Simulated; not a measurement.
## The gap of Ba2NbGaSeO5 (double perovskite-derived) (I4mm): a ladder of methods and an error budget

The study climbs from cheap functionals to G0W0 on Ba2NbGaSeO5 (double perovskite-derived) (I4mm) and then asks what each convergence step is worth.

Method: density functionals, hybrids, G0W0, plane waves, PAW.

## (1) Starting point

Symmetry: I4mm, No. 107, tetragonal system. Conventional cell: a = 5.735 Å, b = 5.735 Å, c = 8.110 Å, α = 90.00°, β = 90.00°, γ = 90.00°. Nearest to Ba lie 2 Se at 2.88 Å and 10 O at 2.88 Å. Nearest to Ga lie 1 Se at 1.82 Å and 5 O at 1.82 Å. Nearest to Nb lie 1 Se at 2.24 Å and 5 O at 2.24 Å. Nearest to O lie 1 Ga at 1.82 Å and 1 Nb at 2.24 Å and 4 Ba at 2.88 Å. Nearest to Se lie 1 Ga at 1.82 Å and 1 Nb at 2.24 Å and 4 Ba at 2.88 Å. Nearest to O lie 1 Ga at 1.82 Å and 1 Nb at 2.24 Å and 4 Ba at 2.88 Å. It derives from Ba2NbGaO6. Farther neighbours and most contacts between anions are not listed.

The start is a generated structure, not a measured one. Spin-orbit coupling is left out unless a step names it. The default PAW set here is soft_2. Its files were made with PBE.

## (2) Relaxing the structure

A relaxation at this level of theory: leftover forces would pass straight into the levels.

This step: DFT, PBEsol, plane waves, PAW.

The input, input.yaml:

```yaml
crystal:
  lattice:
    - [-2.8673249983, 2.8673249983, 4.0550099004]
    - [2.8673249983, -2.8673249983, 4.0550099004]
    - [2.8673249983, 2.8673249983, -4.0550099004]
  atoms:
    - { symbol: Ba, position: [0.25, 0.75, 0.5] }
    - { symbol: Ba, position: [0.75, 0.25, 0.5] }
    - { symbol: Ga, position: [0.0, 0.0, 0.0] }
    - { symbol: Nb, position: [0.5, 0.5, 0.0] }
    - { symbol: O, position: [0.2240737389, 0.2240737389, 0.4481474778] }
    - { symbol: Se, position: [0.2240737389, 0.2240737389, 0.0] }
    - { symbol: O, position: [0.7759262611, 0.7759262611, 0.0] }
    - { symbol: O, position: [0.7759262611, 0.7759262611, 0.5518525222] }
    - { symbol: O, position: [0.7759262611, 0.2240737389, 0.0] }
    - { symbol: O, position: [0.2240737389, 0.7759262611, 0.0] }
kpoints:
  mp_grid: { grid: [6, 6, 6] }
hamiltonian:
  xc: pbesol
scf:
  occupations: { method: fermi_dirac, width: 0.02 }
relax:
  f_tol: 0.01
  max_steps: 100
  cell: {}
```

Run with:

```console
> dft run input.yaml --threads 4 --pin off --max-ram 17510MiB --backend cpu --events-out ev --progress --plain --runs-dir out
```

Numbers of over 12 decimals in the logs are rounded to 6 here.

Log:

```text
Engine: dft, aarch64-unknown-linux-gnu
Pseudopotentials: kind: paw
Pseudopotential: Ba, paw, valence charge 10, recommended cutoff 420 eV (normal), Ba.paw
Pseudopotential: Ga, paw, valence charge 13, recommended cutoff 420 eV (normal), Ga.paw
Pseudopotential: Nb, paw, valence charge 13, recommended cutoff 420 eV (normal), Nb.paw
Pseudopotential: O, paw, valence charge 6, recommended cutoff 420 eV (normal), O.paw
Pseudopotential: Se, paw, valence charge 16, recommended cutoff 420 eV (normal), Se.paw
Functional definition: PBEsol
  exchange = pbesol_x
  correlation = pbesol_c
Crystal: 10 atoms, lattice volume = 133.354 Å³
Basis set: ecut = 420 eV, 2637 PW (Γ), exchange–correlation on 80×80×80 points (8 copies of the dense FFT grid, shifted against one another)
Bands: 56, of which v1, the nominal top of the filled ones, is band 46 counted from 1 (45 counted from 0)
Symmetry: 8 space group operations
Space group: I4mm (ITA 107), of the structure as read, at distance tolerance 5.1e-5 Å
k-points: 30 of 216 (time reversal used)
Non-local potential: Ba, projectors of the file, l = 0: 3, l = 1: 2, l = 2: 2, l = 3: 2
Non-local potential: Ga, projectors of the file, l = 0: 2, l = 1: 2, l = 2: 3, l = 3: 1
Non-local potential: Nb, projectors of the file, l = 0: 3, l = 1: 2, l = 2: 2, l = 3: 1
Non-local potential: O, projectors of the file, l = 0: 2, l = 1: 2, l = 2: 1
Non-local potential: Se, projectors of the file, l = 0: 2, l = 1: 2, l = 2: 3, l = 3: 1
PAW form: soft (Blöchl's): semilocal exchange-correlation on the pseudo side does not see the compensation charge
PAW frozen core: Ba, regenerated for the run's functional, and the local potential with it (the file was generated under x = pbe(κ = 0.804, μ = 0.219515), c = pbe(β = 0.066725))
PAW frozen core: Ga, regenerated for the run's functional, and the local potential with it (the file was generated under x = pbe(κ = 0.804, μ = 0.219515), c = pbe(β = 0.066725))
PAW frozen core: Nb, regenerated for the run's functional, and the local potential with it (the file was generated under x = pbe(κ = 0.804, μ = 0.219515), c = pbe(β = 0.066725))
PAW frozen core: O, regenerated for the run's functional, and the local potential with it (the file was generated under x = pbe(κ = 0.804, μ = 0.219515), c = pbe(β = 0.066725))
PAW frozen core: Se, regenerated for the run's functional, and the local potential with it (the file was generated under x = pbe(κ = 0.804, μ = 0.219515), c = pbe(β = 0.066725))
PAW one-centre angular grid: Ba, 194 points (default); XC on 64 Gauss nodes
PAW one-centre angular grid: Ga, 590 points (default); XC on 64 Gauss nodes
PAW one-centre angular grid: Nb, 590 points (default); XC on 64 Gauss nodes
[...]
basis re-selected at this cell: Δ(F+E_penalty+E_count) = -1.758e-4 eV, ΔP = +0.000 GPa vs the last step (what re-selecting the basis moved, of the pressure what is left beyond the Pulay correction that the steps carried, after the strain that the cell walked since its last selection, with what the two solves' SCF thresholds leave and, on support functions, any second-order correction that the steps lacked; it is no m [...]
SCF converged after 8 iterations
Free energy (F): -28202.378624 eV
Harris-Foulkes:  -28202.378624 eV  (|F-HF|=3.64e-12)
Internal energy: -28202.378624 eV  (E = F + TS)
E sigma→0 (E₀):  -28202.378624 eV
Fermi energy:    11.213100 eV
--- Per-component energies (eV) ---
  E_band       = -490.689247
  E_kinetic    = 1844.136588
  E_local      = -7597.405402  (includes V_loc(G=0)·N_el)
  E_nonlocal   = 312.707536
  E_hartree    = 3312.113108
  E_xc         = -1048.562702
  E_vxc        = -1113.251794  (∫ρ·V_xc dr)
  E_paw        = -17880.844187  (= ΣΔE_a)
  E_vpaw       = -561.113714  (= ΣTr[D̂ρ^β])
  E_aug_tail   = 0.011326  (compensation charges beyond the density's cutoff)
  E_ewald      = -7147.074334
  E_core_change = 2.539443  (= ΣΔE_core)
  E_smearing   = -0.000000  (= −TS)
  E_closure    = 0.000000  (closes the sum)
  Σ components = -28202.378624   (vs F -28202.378624, Δ=0.00e0)
--- Forces (eV/Å), atoms counted from 1 ---
  atom   1  Ba     0.00000000     0.00000000     0.00037688
  atom   2  Ba    -0.00000000     0.00000000     0.00037688
  atom   3  Ga     0.00000000     0.00000000     0.00064006
  atom   4  Nb     0.00000000    -0.00000000    -0.00259354
  atom   5  O     -0.00077439    -0.00077439    -0.00021723
  atom   6  Se    -0.00000000    -0.00000000     0.00095614
  atom   7  O      0.00000000     0.00000000     0.00111253
  atom   8  O      0.00077439     0.00077439    -0.00021723
  atom   9  O     -0.00077439     0.00077439    -0.00021723
  atom  10  O      0.00077439    -0.00077439    -0.00021723
  max |Σ_I F_I| component: 4.92e-8 eV/Å
--- Stress (GPa, compression-positive) ---
       -0.005818       0.000000      -0.000000
        0.000000      -0.005818       0.000000
       -0.000000       0.000000       0.003312
  P = ⅓ Tr σ = -0.0028 GPa (-0.028 kbar)
--- Relaxed structure (15 steps of the walk, 15 accepted, 3 SCFs on fresh bases) ---
  F+E_penalty+E_count = -28202.37862393 eV   max|allowed force component| = 2.594e-3 eV/Å   (the final SCF, on the basis selected at the relaxed cell)
  cell:  # Å, volume = 154.1729 Å³
    - [-2.925687, 2.925687, 4.502900]
    - [2.925687, -2.925687, 4.502900]
    - [2.925687, 2.925687, -4.502900]
  atoms:
    - { symbol: Ba, position: [0.287478, 0.787478, 0.500000] }
    - { symbol: Ba, position: [0.787478, 0.287478, 0.500000] }
    - { symbol: Ga, position: [-0.028989, -0.028989, 4.575291009861992e-19] }
    - { symbol: Nb, position: [0.526709, 0.526709, 4.575291009861992e-19] }
    - { symbol: O, position: [0.252431, 0.252431, 0.529049] }
    - { symbol: Se, position: [0.224506, 0.224506, 4.575291009861989e-19] }
    - { symbol: O, position: [0.751191, 0.751191, 4.575291009861911e-19] }
    - { symbol: O, position: [0.723382, 0.723382, 0.470951] }
    - { symbol: O, position: [0.723382, 0.252431, 0.0] }
    - { symbol: O, position: [0.252431, 0.723382, 0.0] }
```

Elapsed: 2 min, on 4 threads of Arm Neoverse V1, shared host; peak memory 0.68 GiB.

The steps of the relaxation:

```
step  energy less that of the first step (eV)  largest force component (eV/Å)  pressure (GPa)  volume (Å³)
   1                                   0.0000                         16.3175           29.85       133.35
   2                                  -6.9504                          2.0852           10.22       138.70
   3                                  -8.0558                          0.8033            4.55       144.50
   4                                  -8.3114                          0.4235           -1.04       150.75
   5                                  -8.3639                          0.7945            0.53       150.42
   6                                  -8.4008                          0.2292           -0.67       152.27
   7                                  -8.4063                          0.1621            0.11       152.11
   8                                  -8.4065                          0.0906            0.08       152.18
   9                                  -8.4068                          0.0093           -0.04       152.21
  10                                  -8.4070                          0.0048            0.01       152.16
 11*                                  -8.5431                          0.0262            1.23       152.16
  12                                  -8.5488                          0.0968            0.10       153.89
  13                                  -8.5493                          0.0408           -0.01       154.07
  14                                  -8.5490                          0.0238            0.01       154.17
  15                                  -8.5491                          0.0036            0.00       154.14
 16*                                  -8.5552                          0.0028            0.01       154.14
  17                                  -8.5551                          0.0026            0.00       154.17
 18*                                  -8.5553                          0.0026            0.00       154.17
```

Relaxation steps marked * repeat the geometry before them on a plane-wave basis chosen anew for their cell, so energy and pressure can jump there.

The run keeps the 8 symmetry operations that it works with, so distortions that break them were not tested.

```
conventional cell, symmetrised  before  after   change
                         a (Å)   5.735  5.851   +2.0 %
                         b (Å)   5.735  5.851   +2.0 %
                         c (Å)   8.110  9.006  +11.0 %
              volume (Å³/atom)   13.34  15.42  +15.6 %
```

The atoms that moved most (Å, as changes of fractional coordinates times the final cell):

```
atom      dx      dy      dz  length
  O9   0.237  -0.237  -0.109   0.352
 O10  -0.237   0.237  -0.109   0.352
  O8  -0.237  -0.237  -0.109   0.352
  O5   0.237   0.237  -0.109   0.352
 Ba1   0.000   0.000   0.338   0.338
 Ba2   0.000   0.000   0.338   0.338
 Ga3   0.000   0.000  -0.261   0.261
 Nb4   0.000   0.000   0.241   0.241
```

## (3) PBEsol bands

Levels along a band path, at the cheap level, show where the edges lie and whether the meshes to come will hold them.

The input, input.yaml:

```yaml
crystal:
  lattice:
    - [-2.9256865648, 2.9256865648, 4.5029001588]
    - [2.9256865648, -2.9256865648, 4.5029001588]
    - [2.9256865648, 2.9256865648, -4.5029001588]
  atoms:
    - { symbol: Ba, position: [0.2874781512, 0.7874781512, 0.5] }
    - { symbol: Ba, position: [0.7874781512, 0.2874781512, 0.5] }
    - { symbol: Ga, position: [-0.0289891922, -0.0289891922, 0.0] }
    - { symbol: Nb, position: [0.5267087459, 0.5267087459, 0.0] }
    - { symbol: O, position: [0.2524310331, 0.2524310331, 0.5290486894] }
    - { symbol: Se, position: [0.2245059624, 0.2245059624, 0.0] }
    - { symbol: O, position: [0.751191428, 0.751191428, 0.0] }
    - { symbol: O, position: [0.7233823437, 0.7233823437, 0.4709513106] }
    - { symbol: O, position: [0.7233823437, 0.2524310331, 0.0] }
    - { symbol: O, position: [0.2524310331, 0.7233823437, 0.0] }
kpoints:
  mp_grid: { grid: [6, 6, 6] }
  band_path:
    path:
      - [[0.0, 0.0, 0.0], [0.0, 0.0, 0.5], [0.25, 0.25, 0.25], [0.0, 0.5, 0.0], [0.0, 0.0, 0.0], [0.5, 0.5, -0.5], [0.375, 0.625, -0.375]]
      - [[-0.375, 0.375, 0.375], [0.0, 0.0, 0.0]]
      - [[0.0, 0.0, 0.5], [-0.25, 0.25, 0.5]]
      - [[0.5, 0.5, -0.25], [0.5, 0.5, -0.5]]
    npoints: 10
hamiltonian:
  xc: pbesol
scf:
  occupations: { method: fermi_dirac, width: 0.02 }
  n_extra_bands: 7
output:
  eigenvalues: true
  forces: true
  stress: true
  write_density: true
  write_potential: true
  elf: true
  volumetric_format: npy
```

Log:

```text
[...]
Crystal: 10 atoms, lattice volume = 154.173 Å³
Basis set: ecut = 420 eV, 3023 PW (Γ), exchange–correlation on 90×90×90 points (8 copies of the dense FFT grid, shifted against one another)
Bands: 53, of which v1, the nominal top of the filled ones, is band 46 counted from 1 (45 counted from 0)
Symmetry: 8 space group operations
[...]
k-points: 30 of 216 (time reversal used)
[...]
SCF iter   1: F=—  HF=-28202.451804 eV  |F-HF|=—  |Δ(HF+E_count)|=         —  Δρ=1.54e-2  dr2=3.40e-1  ethr=1.77e-3  ⟨swp⟩=9.3  Hψ=6806  notcnv=0
[...]
SCF iter   8: F=-28202.378624 eV  HF=-28202.378624 eV  |F-HF|=1.06e-8  |Δ(HF+E_count)|=   2.00e-8  Δρ=4.72e-6  dr2=3.67e-8  ethr=1.09e-10  ⟨swp⟩=15.5  Hψ=12636  notcnv=0
SCF 1 converged in 8 iterations: F = -28202.378624 eV  dr2 = 3.67e-8
[...]
NSCF: frozen V_eff on 94 k-points
SCF converged after 8 iterations
Free energy (F): -28202.378624 eV
[...]
Internal energy: -28202.378624 eV  (E = F + TS)
E sigma→0 (E₀):  -28202.378624 eV
Fermi energy:    11.213090 eV
[...]
--- Forces (eV/Å), atoms counted from 1 ---
  atom   1  Ba     0.00000000     0.00000000     0.00030388
  atom   2  Ba    -0.00000000    -0.00000000     0.00030388
  atom   3  Ga     0.00000000     0.00000000     0.00071600
  atom   4  Nb     0.00000000    -0.00000000    -0.00258191
  atom   5  O     -0.00078035    -0.00078035    -0.00022949
  atom   6  Se    -0.00000000     0.00000000     0.00095739
  atom   7  O      0.00000000    -0.00000000     0.00111290
  atom   8  O      0.00078035     0.00078035    -0.00022949
  atom   9  O     -0.00078035     0.00078035    -0.00022949
  atom  10  O      0.00078035    -0.00078035    -0.00022949
  max |Σ_I F_I| component: 1.06e-4 eV/Å
--- Stress (GPa, compression-positive) ---
       -0.005907      -0.000000      -0.000000
       -0.000000      -0.005907      -0.000000
       -0.000000      -0.000000       0.003495
  P = ⅓ Tr σ = -0.0028 GPa (-0.028 kbar)
--- Band table (eV; the first three rows and the last of 30) ---
  k-point 0: bands = [... 42 lower, 9.4054, 9.9258, 10.6105, 10.6105, 12.8160, 12.8722, 12.8722, 13.0240, ... 3 higher]
  k-point 1: bands = [... 42 lower, 9.1935, 9.6909, 10.1901, 10.4169, 12.6833, 12.8811, 13.1684, 13.2694, ... 3 higher]
  k-point 2: bands = [... 42 lower, 8.7907, 9.2488, 9.4233, 10.0691, 12.4228, 12.9096, 13.1820, 13.4354, ... 3 higher]
  k-point 29: bands = [... 42 lower, 8.6167, 9.3850, 10.0351, 10.0351, 11.7926, 13.0298, 13.2411, 13.2411, ... 3 higher]
```

Elapsed: 20 s, on 4 threads; peak memory 0.89 GiB.

Reading the cycles: dr2 is the Hartree energy of the density residual (eV), the measure of convergence; HF is the Harris–Foulkes estimate of the energy, which meets the free energy F at convergence.

Numbers from this step:

| Item | Value |
| --- | --- |
| pressure | -0.002773 GPa |
| filled bands | 46 |
| gap | 1.182 eV |
| valence top at | Γ |
| conduction bottom at | M |
| least direct gap | 1.757 eV |

The gap is indirect, with the least direct gap 0.58 eV higher.

Electronic bands along the path, in eV, zero at the top of the highest nominally filled band:

```
     point  band 43  band 44  band 45  band 46  band 47  band 48  band 49  band 50
         Γ    -1.21    -0.68     0.00     0.00     2.21     2.26     2.26     2.41
   halfway    -1.61    -1.09    -0.87    -0.38     2.01     2.28     2.67     2.69
         X    -2.08    -1.81    -1.29    -0.68     1.43     2.32     2.53     2.96
   halfway    -2.09    -1.62    -1.32    -0.84     1.87     2.35     2.50     2.96
         P    -2.10    -1.34    -1.22    -1.22     2.43     2.43     2.51     2.97
   halfway    -1.83    -1.58    -0.94    -0.77     2.33     2.43     2.82     3.05
         N    -1.84    -1.59    -0.72    -0.15     2.32     2.42     2.63     3.72
   halfway    -1.41    -1.28    -0.46    -0.08     2.21     2.36     2.55     2.99
         Γ    -1.21    -0.68     0.00     0.00     2.21     2.26     2.26     2.41
   halfway    -1.51    -1.22    -0.31    -0.31     2.41     2.45     2.45     2.56
         M    -1.99    -1.23    -0.58    -0.58     1.18     2.42     2.63     2.63
   halfway    -1.98    -1.27    -0.72    -0.53     1.32     2.45     2.60     2.61
         S    -1.95    -1.39    -0.99    -0.40     1.62     2.47     2.54     2.66
jump to S0    -1.95    -1.39    -0.99    -0.40     1.62     2.47     2.54     2.66
   halfway    -1.55    -1.32    -0.89    -0.07     2.05     2.43     2.62     2.87
         Γ    -1.21    -0.68     0.00     0.00     2.21     2.26     2.26     2.41
 jump to X    -2.08    -1.81    -1.29    -0.68     1.43     2.32     2.53     2.96
   halfway    -1.89    -1.74    -1.51    -0.60     1.53     2.46     2.53     2.90
         R    -1.89    -1.56    -1.38    -0.51     1.65     2.53     2.57     2.74
 jump to G    -1.89    -1.56    -1.38    -0.51     1.65     2.53     2.57     2.74
   halfway    -2.01    -1.32    -0.84    -0.53     1.43     2.48     2.55     2.63
         M    -1.99    -1.23    -0.58    -0.58     1.18     2.42     2.63     2.63
```

ELF in the ab plane of the cell as run, not the conventional one, at fractional z = 0.000, with atoms of Ga and Nb and Se and O within 0.2 Å of it. It is the smooth field of the valence electrons, not physical close to the nuclei.

Values, 9 rows by 16 columns, each cell a mean:
```
0.06 0.16 0.19 0.22 0.20 0.16 0.09 0.04 0.03 0.12 0.30 0.40 0.39 0.25 0.11 0.07
0.15 0.27 0.59 0.73 0.73 0.72 0.52 0.17 0.10 0.44 0.77 0.75 0.66 0.71 0.43 0.17
0.09 0.42 0.77 0.67 0.50 0.74 0.54 0.24 0.24 0.30 0.60 0.68 0.59 0.79 0.67 0.20
0.03 0.13 0.40 0.60 0.66 0.49 0.39 0.66 0.61 0.63 0.45 0.35 0.54 0.55 0.33 0.07
0.09 0.19 0.25 0.26 0.24 0.16 0.42 0.72 0.51 0.63 0.62 0.20 0.15 0.11 0.04 0.03
0.45 0.74 0.79 0.75 0.70 0.59 0.34 0.29 0.38 0.40 0.47 0.61 0.71 0.57 0.18 0.08
0.53 0.77 0.64 0.32 0.39 0.70 0.69 0.33 0.19 0.58 0.76 0.51 0.63 0.78 0.36 0.11
0.41 0.68 0.68 0.48 0.57 0.78 0.77 0.42 0.11 0.32 0.66 0.75 0.74 0.59 0.24 0.18
0.12 0.31 0.51 0.61 0.63 0.65 0.54 0.23 0.05 0.04 0.12 0.21 0.23 0.18 0.13 0.08
```
Columns run along a (6.1 Å), rows up along b (6.1 Å). Atoms in or near the plane, at fractional coordinates: Ga at (0.97, 0.97), Nb at (0.53, 0.53), Se at (0.22, 0.22), O at (0.75, 0.75), O at (0.72, 0.25), O at (0.25, 0.72).

Valence density in the ab plane of the cell as run, not the conventional one, at fractional z = 0.000, with atoms of Ga and Nb and Se and O within 0.2 Å of it. It is the smooth field of the valence electrons, not physical close to the nuclei.

Ten steps, logarithmic in the rise over the least value, from '0' (0 e/Å³) to '9' (35 e/Å³), each cell a mean:
```
94100000000001269
52111000000122236
21123210001344322
01245421001466421
01356531112466420
00245532332244310
00022224554221100
00001124555310000
00000014555310000
00111112444211000
01222111122332100
01366311012554200
12599621012565310
12589621002454210
12355321000232111
32222110000011124
73111000000000259
```
Columns run along a (6.1 Å), rows up along b (6.1 Å). Atoms in or near the plane, at fractional coordinates: Ga at (0.97, 0.97), Nb at (0.53, 0.53), Se at (0.22, 0.22), O at (0.75, 0.75), O at (0.72, 0.25), O at (0.25, 0.72).

[end of part 1 of 2]

[Paths, hosts, dates, memory and timing lines, banners, echoed tables and standing remarks are left out of the program output.]

[Logs are printed without paths, hosts, clocks, repeated set-up lines and the standing remarks that a program may print on its own settings, such as how far it seeks lower states.]

[Runs of the session that timed out or met a known fault of the program may be left out.]

[Cells called generated may have been cut or substituted from an entry of the Crystallography Open Database or the Materials Project.]

[Hosts, paths, dates, database ids (printed as entryN), source tags and the programs' standing remarks are cut or masked in the printed files.]
